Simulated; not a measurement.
Input file for the program: R-wB97X-V/def2-TZVPPD on FH2Sb (SMILES [F][SbH2]) with ghost functions, monomers drawn apart or pushed together. Elements past Kr take the def2 small-core potentials; no spin–orbit coupling. Files ending in .json are basis or fitting sets from the Basis Set Exchange.

Input for the program:
```yaml
crystal:
  periodic: [false, false, false]
  atoms:
    - {symbol: F, position_ang: [1.00386528, -0.02922006, 0.91280718]}
    - {symbol: Sb, position_ang: [-0.70696686, -0.00928003, -0.04773142]}
    - {symbol: H, position_ang: [-1.14835051, -1.59500467, 0.44086700]}
    - {symbol: H, position_ang: [0.03980739, -0.65677668, -1.46812291]}
basis:
  gaussian:
    orbitals: def2-TZVPPD.json
    ghost_atoms:
      - {symbol: F, position_ang: [-0.71464904, 0.07141339, 3.95504695]}
      - {symbol: Sb, position_ang: [0.96167936, -0.29318930, 4.90739861]}
      - {symbol: H, position_ang: [1.08170828, -1.91046940, 4.34339881]}
      - {symbol: H, position_ang: [0.09451564, -0.84503574, 6.29950348]}
hamiltonian:
  xc: {name: wB97X-V}
scf: {lower_state_search: off}
```

Program output:

```
WARN dft: RAYON_NUM_THREADS=1 ignored (pool sized by the plan → 1); use --threads N
Functional definition: wB97X-V
these checks for a lower state are left out or cut short: stability, starts, cluster_reference, orbital_swaps, neighbouring_geometries, increment
integrals: 0.27 GiB planned
1409 factors; their error is unknown
integrals: 0.30 GiB planned
387 factors; integrals over basis functions are off by at most 4.0e-5 eV
mean field: 1.81 GiB planned
mean field evaluation 1: about -9284.8902 eV, gradient 3.6e1 eV
mean field evaluation 2: about -9283.2053 eV, gradient 5.3e1 eV
mean field evaluation 4: about -9287.0045 eV, gradient 7.4e-1 eV
mean field evaluation 8: about -9287.1166 eV, gradient 4.6e-1 eV
mean field evaluation 16: about -9287.1169 eV, gradient 3.4e-5 eV
mean field -9287.11688466 eV, -341.2952504773 hartree, gradient 4.1e-6 eV, S^2 0.000000; 0 other end points of the search recorded, 0 dependent functions left out
reference -9287.11688252 eV, -341.2952503986 hartree; 17, 17 occupied and 243, 243 virtual orbitals, 1409 factors
Total energy: -9287.11688252 eV, -341.2952503986 hartree
Checks for a lower state left out: stability, starts, cluster_reference, orbital_swaps, neighbouring_geometries, increment
```

The calculation finished and met its thresholds.

Cost: very roughly 12 core-seconds.
